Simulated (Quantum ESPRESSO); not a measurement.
SiO₂, space group I-42d (No. 122):

```xyz
6
Lattice="-2.4773 2.4773 3.6557 2.4773 -2.4773 3.6557 2.4773 2.4773 -3.6557" Properties=species:S:1:pos:R:3 pbc="T T T"
Si     0.0000     0.0000     0.0000
Si     0.0000     2.4773     1.8278
O      0.5196     1.2386     0.9139
O     -1.2386     1.9577     2.7418
O     -0.5196     3.7159     0.9139
O      1.2386     2.9968     2.7418
```
The cell was made here from a computed Materials Project entry: O3 and its equivalents moved by 0.04 Å along (1.00, 0.00, 0.00), space group kept. The parent is SiO2 in I-42d; whether this form has been observed was not checked. Stability against distortions was not tested.

```csv
site,Wyckoff letter,site symmetry
Si,a,-4
O,d,2
```

Cores are frozen. Against all-electron runs on small test molecules, this scheme's |Vzz| missed by −2 to +6 % on O.

Task: Where does symmetry force the field gradient to vanish or to be axial, and what does the PAW reconstruction of the field gradient on a scalar-relativistic PBE ground state (a modified build of Quantum ESPRESSO, JTH datasets) give?

Result: 
```tsv
site	by symmetry	Vzz (a.u.)	η_Q
Si	axial, η = 0 (an axis of order 3 or more)	under 0.02	–
O	η is free	0.943	0.21
```
